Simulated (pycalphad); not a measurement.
Phase fractions of Zn-7Cr (at.%)

CALPHAD calculation (pycalphad, COST 507 light-alloy database (1999)), 1 atm. No gas phase is included, though pure Zn would boil below 1250 K. The data set is of 1999 and partly superseded. Phase fractions are per mole of atoms. Diffusion is slow at the low end, where real alloys seldom reach equilibrium.

```tsv
T (K)	liquid	bcc	CRZN13	CRZN17
1250	1.000	-	-	-
1210	0.992	0.008	-	-
1170	0.981	0.019	-	-
1130	0.972	0.028	-	-
1090	0.964	0.036	-	-
1050	0.957	0.043	-	-
1010	0.951	0.049	-	-
970	0.947	0.053	-	-
930	0.943	0.057	-	-
890	0.940	0.060	-	-
850	0.937	0.063	-	-
810	0.935	0.065	-	-
770	0.934	0.066	-	-
730	-	-	0.910	0.090
690	-	-	0.910	0.090
650	-	-	0.910	0.090
610	-	-	0.910	0.090
570	-	-	0.910	0.090
530	-	-	0.910	0.090
490	-	-	0.910	0.090
450	-	-	0.910	0.090
410	-	-	0.910	0.090
370	-	-	0.910	0.090
```

Database names, with the compositions (at.%) that they take in these runs: CRZN13: Zn 93 Cr 7; CRZN17: Zn 94 Cr 6.
